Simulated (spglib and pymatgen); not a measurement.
Space group Pnma (No. 62); a = 8.1661 Å, b = 3.9563 Å, c = 13.7217 Å, α = β = γ = 90.00°

```json
[
 {"atom": "Nd", "site": "4c", "symmetry": ".m.", "x": "0.0945", "y": "0.2500", "z": "0.8282"},
 {"atom": "Cr", "site": "4c", "symmetry": ".m.", "x": "0.3391", "y": "0.2500", "z": "0.0512"},
 {"atom": "Se", "site": "4c", "symmetry": ".m.", "x": "0.0137", "y": "0.7500", "z": "0.3912"},
 {"atom": "Se", "site": "4c", "symmetry": ".m.", "x": "0.3423", "y": "0.2500", "z": "0.4941"},
 {"atom": "Se", "site": "4c", "symmetry": ".m.", "x": "0.1904", "y": "0.2500", "z": "0.2116"}
]
```

Expand the sites to the full conventional cell.

20 atoms, in fractional coordinates:

```tsv
atom	x	y	z
Nd	0.0945	0.2500	0.8282
Nd	0.4055	0.7500	0.3282
Nd	0.5945	0.2500	0.6718
Nd	0.9055	0.7500	0.1718
Cr	0.1609	0.7500	0.5512
Cr	0.3391	0.2500	0.0512
Cr	0.6609	0.7500	0.9488
Cr	0.8391	0.2500	0.4488
Se	0.0137	0.7500	0.3912
Se	0.4863	0.2500	0.8912
Se	0.5137	0.7500	0.1088
Se	0.9863	0.2500	0.6088
Se	0.1577	0.7500	0.9941
Se	0.3423	0.2500	0.4941
Se	0.6577	0.7500	0.5059
Se	0.8423	0.2500	0.0059
Se	0.1904	0.2500	0.2116
Se	0.3096	0.7500	0.7116
Se	0.6904	0.2500	0.2884
Se	0.8096	0.7500	0.7884
```

The structure is the DFT-relaxed one (GGA, GGA+U or r2SCAN) of Materials Project entry mp-864797. Worked out with spglib and pymatgen to 0.01 Å.
